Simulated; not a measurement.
Input file for C3H4O2, SMILES O=C/C=C\O, PBE/def2-SVPD. Geometry: ωB97X-D3(BJ)/def2-SVP. The values are those of a single conformer.

Input for the program:
```yaml
crystal:
  periodic: [false, false, false]
  atoms:
    - {symbol: O, position_ang: [-0.88881275, -1.26696858, 0.00000000]}
    - {symbol: C, position_ang: [0.34423116, -1.23678228, -0.00000000]}
    - {symbol: C, position_ang: [1.10703828, -0.00933649, 0.00000000]}
    - {symbol: C, position_ang: [0.43093362, 1.17913360, -0.00000000]}
    - {symbol: O, position_ang: [-0.87662427, 1.28375157, -0.00000000]}
    - {symbol: H, position_ang: [0.90856755, -2.19644850, -0.00000000]}
    - {symbol: H, position_ang: [2.19737181, -0.02750759, 0.00000001]}
    - {symbol: H, position_ang: [0.95196941, 2.14565677, 0.00000001]}
    - {symbol: H, position_ang: [-1.22763089, 0.34594644, -0.00000000]}
basis:
  gaussian:
    orbitals: def2-SVPD
hamiltonian:
  xc: {name: PBE}
```

Output:

```
WARN dft: RAYON_NUM_THREADS=1 ignored (pool sized by the plan → 1); use --threads N
Functional definition: PBE
integrals: 0.06 GiB planned
1133 factors; their error is unknown
mean field: 0.46 GiB planned
mean field evaluation 1: about -7248.6096 eV, gradient 6.3e1 eV
mean field evaluation 2: about -7227.6916 eV, gradient 1.2e2 eV
mean field evaluation 4: about -7256.5957 eV, gradient 9.5e0 eV
mean field evaluation 8: about -7256.7908 eV, gradient 1.8e-1 eV
mean field evaluation 16: about -7256.7127 eV, gradient 7.1e-4 eV
mean field -7256.71267342 eV, -266.6792719716 hartree, gradient 3.1e-5 eV, S^2 0.000000; 0 other end points of the search recorded, 0 dependent functions left out
reference -7256.71271926 eV, -266.6792736563 hartree; 19, 19 occupied and 119, 119 virtual orbitals, 1133 factors
Total energy: -7256.71271926 eV, -266.6792736563 hartree
```

The calculation finished and met its thresholds.

Cost: around 1.4 core-seconds (rough).
